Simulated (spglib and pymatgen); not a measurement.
```cif
data_Co4Dy4O12
_chemical_formula_sum 'Dy4 Co4 O12'
_space_group_name_H-M_alt 'Pnma'
_space_group_IT_number 62
_space_group_name_Hall '-P 2ac 2n'
_cell_length_a 5.41428
_cell_length_b 7.35305
_cell_length_c 5.12057
_cell_angle_alpha 90.000
_cell_angle_beta 90.000
_cell_angle_gamma 90.000
loop_
_atom_site_label
_atom_site_type_symbol
_atom_site_symmetry_multiplicity
_atom_site_Wyckoff_symbol
_atom_site_fract_x
_atom_site_fract_y
_atom_site_fract_z
_atom_site_occupancy
Dy1 Dy 4 c 0.07043 0.25000 0.98136 1
Co1 Co 4 b 0.00000 0.00000 0.50000 1
O1 O 4 c 0.47417 0.25000 0.09752 1
O2 O 8 d 0.19928 0.54903 0.19344 1
```

### Question
With the formal charges Dy +3, Co +3, O -2, give the electrostatic site potentials and the Ewald energy per formula unit.

### Answer
Ewald energy -173.67 eV per DyCoO3 (-16757 kJ/mol). Potentials: Dy (4c) -30.71 V, Co (4b) -37.49 V, O (4c) 24.07 V, O (8d) 23.65 V (zero of potential: the cell average). This is the point-charge term alone, without repulsion, polarisation or covalency.

Structure: Materials Project mp-22137, relaxed with DFT. (spglib and pymatgen; tolerance 0.01 Å.)
